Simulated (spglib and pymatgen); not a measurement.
Simulated powder pattern, Co Kα, λ = 1.79026 Å (kinematic, ideal powder, no thermal factors, no anomalous dispersion; the 14 strongest lines at most, above 1 %, up to 2θ = 90°):

```tsv
2θ (°)	I/Imax (%)
26.57	18
37.41	48
37.48	50
37.67	100
37.71	98
46.47	28
46.53	30
53.94	31
54.05	30
54.73	28
67.63	18
67.73	19
68.17	19
68.22	20
```

Question: Which structure gives this pattern?
(A) BaTb2ZnO5, Pnma (No. 62), a = 12.4944 Å, b = 5.7811 Å, c = 7.1789 Å, α = β = γ = 90.00°
(B) BaTbMn2O5, P4/mmm (No. 123), a = b = 3.9854 Å, c = 7.8288 Å, α = β = γ = 90.00°
(C) BaDy2MnO5, Pnma (No. 62), a = 12.5166 Å, b = 5.8041 Å, c = 7.2140 Å, α = β = γ = 90.00°
(D) BaTbMn2O6, P-1 (No. 2), a = 5.5826 Å, b = 7.7902 Å, c = 11.1442 Å, α = γ = 90.00°, β = 89.90°

Answer: D, BaTbMn2O6, P-1 (No. 2), a = 5.5826 Å, b = 7.7902 Å, c = 11.1442 Å, α = γ = 90.00°, β = 89.90°

Other candidates: BaTbMn2O5, DFT-relaxed, Materials Project mp-867514; BaDy2MnO5, DFT-relaxed, Materials Project mp-541007; BaTb2ZnO5, DFT-relaxed, Materials Project mp-18084.

Coordinates from mp-1200431 of the Materials Project (computed, not measured). (spglib and pymatgen; tolerance 0.01 Å.)
